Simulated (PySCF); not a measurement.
Be(OMe)(SeH) (CH4BeOSe), SMILES [SeH][Be][O]C.

The structure is a stationary point at B3LYP-D3(BJ)/def2-SVP. Other conformers were not sampled.

Level of theory: PySCF with B3LYP-D3(BJ)/def2-SVP.

Frequencies are harmonic and unscaled.

Computed harmonic wavenumbers and intensities:
```json
[
 {"mode": "1", "ν (cm⁻¹)": "10", "IR (km/mol)": "4.1", "Raman (Å⁴/amu)": "0.8", "depolarisation": "0.75", "moving atoms (share of kinetic energy)": "H 99 %"},
 {"mode": "2", "ν (cm⁻¹)": "42", "IR (km/mol)": "3.9", "Raman (Å⁴/amu)": "0.0", "depolarisation": "–", "moving atoms (share of kinetic energy)": "O 47 %, H 21 %, C 20 %, Be 9 %"},
 {"mode": "3", "ν (cm⁻¹)": "73", "IR (km/mol)": "2.3", "Raman (Å⁴/amu)": "0.0", "depolarisation": "–", "moving atoms (share of kinetic energy)": "O 42 %, H 22 %, C 21 %, Be 12 %"},
 {"mode": "4", "ν (cm⁻¹)": "266", "IR (km/mol)": "40.6", "Raman (Å⁴/amu)": "0.8", "depolarisation": "0.63", "moving atoms (share of kinetic energy)": "Be 63 %, O 20 %, H 16 %"},
 {"mode": "5", "ν (cm⁻¹)": "287", "IR (km/mol)": "32.0", "Raman (Å⁴/amu)": "0.9", "depolarisation": "0.75", "moving atoms (share of kinetic energy)": "Be 82 %, O 16 %"},
 {"mode": "6", "ν (cm⁻¹)": "325", "IR (km/mol)": "3.4", "Raman (Å⁴/amu)": "8.0", "depolarisation": "0.20", "moving atoms (share of kinetic energy)": "Se 32 %, C 27 %, O 27 %"},
 {"mode": "7", "ν (cm⁻¹)": "609", "IR (km/mol)": "2.9", "Raman (Å⁴/amu)": "5.1", "depolarisation": "0.75", "moving atoms (share of kinetic energy)": "H 82 %, Be 15 %"},
 {"mode": "8", "ν (cm⁻¹)": "1058", "IR (km/mol)": "0.6", "Raman (Å⁴/amu)": "1.0", "depolarisation": "0.01", "moving atoms (share of kinetic energy)": "Be 41 %, C 38 %, O 13 %"},
 {"mode": "9", "ν (cm⁻¹)": "1189", "IR (km/mol)": "0.4", "Raman (Å⁴/amu)": "1.1", "depolarisation": "0.71", "moving atoms (share of kinetic energy)": "H 77 %, C 19 %"},
 {"mode": "10", "ν (cm⁻¹)": "1191", "IR (km/mol)": "0.3", "Raman (Å⁴/amu)": "1.0", "depolarisation": "0.75", "moving atoms (share of kinetic energy)": "H 76 %, C 19 %"},
 {"mode": "11", "ν (cm⁻¹)": "1462", "IR (km/mol)": "330.0", "Raman (Å⁴/amu)": "41.5", "depolarisation": "0.41", "moving atoms (share of kinetic energy)": "H 67 %, C 21 %"},
 {"mode": "12", "ν (cm⁻¹)": "1474", "IR (km/mol)": "4.3", "Raman (Å⁴/amu)": "25.4", "depolarisation": "0.75", "moving atoms (share of kinetic energy)": "H 97 %"},
 {"mode": "13", "ν (cm⁻¹)": "1474", "IR (km/mol)": "2.6", "Raman (Å⁴/amu)": "25.4", "depolarisation": "0.75", "moving atoms (share of kinetic energy)": "H 97 %"},
 {"mode": "14", "ν (cm⁻¹)": "1579", "IR (km/mol)": "523.7", "Raman (Å⁴/amu)": "5.8", "depolarisation": "0.09", "moving atoms (share of kinetic energy)": "O 42 %, Be 39 %, H 19 %"},
 {"mode": "15", "ν (cm⁻¹)": "2397", "IR (km/mol)": "14.3", "Raman (Å⁴/amu)": "156.2", "depolarisation": "0.30", "moving atoms (share of kinetic energy)": "H 99 %"},
 {"mode": "16", "ν (cm⁻¹)": "2993", "IR (km/mol)": "108.0", "Raman (Å⁴/amu)": "219.1", "depolarisation": "0.01", "moving atoms (share of kinetic energy)": "H 98 %"},
 {"mode": "17", "ν (cm⁻¹)": "3068", "IR (km/mol)": "39.5", "Raman (Å⁴/amu)": "117.4", "depolarisation": "0.75", "moving atoms (share of kinetic energy)": "H 90 %, C 10 %"},
 {"mode": "18", "ν (cm⁻¹)": "3070", "IR (km/mol)": "37.4", "Raman (Å⁴/amu)": "118.0", "depolarisation": "0.75", "moving atoms (share of kinetic energy)": "H 90 %, C 10 %"}
]
```
